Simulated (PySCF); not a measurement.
Gas-phase reaction: 4 CH3I → 4 HI + C4H8 (cis-2-butene)

Energies from PySCF (xtb for GFN2), thermal terms from the rigid-rotor harmonic-oscillator model, ideal gas at 1 bar. † marks an energy on the PBE0/def2-TZVP geometry and frequencies; other levels use their own. All species are closed-shell singlets. I: scalar-relativistic def2 core potential, no spin-orbit coupling.

```json
[
 {"level": "BLYP/def2-TZVP†", "ΔH°(298 K), kJ": "…"},
 {"level": "GFN2-xTB", "ΔH°(298 K), kJ": "…"},
 {"level": "PBE0/def2-QZVP†", "ΔH°(298 K), kJ": "42"},
 {"level": "PBE0/def2-SVP†", "ΔH°(298 K), kJ": "9"},
 {"level": "PBE0/def2-TZVP", "ΔH°(298 K), kJ": "…"},
 {"level": "r2SCAN/def2-TZVP†", "ΔH°(298 K), kJ": "…"},
 {"level": "LDA/def2-TZVP†", "ΔH°(298 K), kJ": "29"},
 {"level": "ωB97M-V/def2-TZVP†", "ΔH°(298 K), kJ": "34"}
]
```

Question: Some entries are withheld; supply them.

Answer: 
- BLYP/def2-TZVP†, ΔH°(298 K), kJ: 26
- GFN2-xTB, ΔH°(298 K), kJ: -77
- PBE0/def2-TZVP, ΔH°(298 K), kJ: 42
- r2SCAN/def2-TZVP†, ΔH°(298 K), kJ: 42
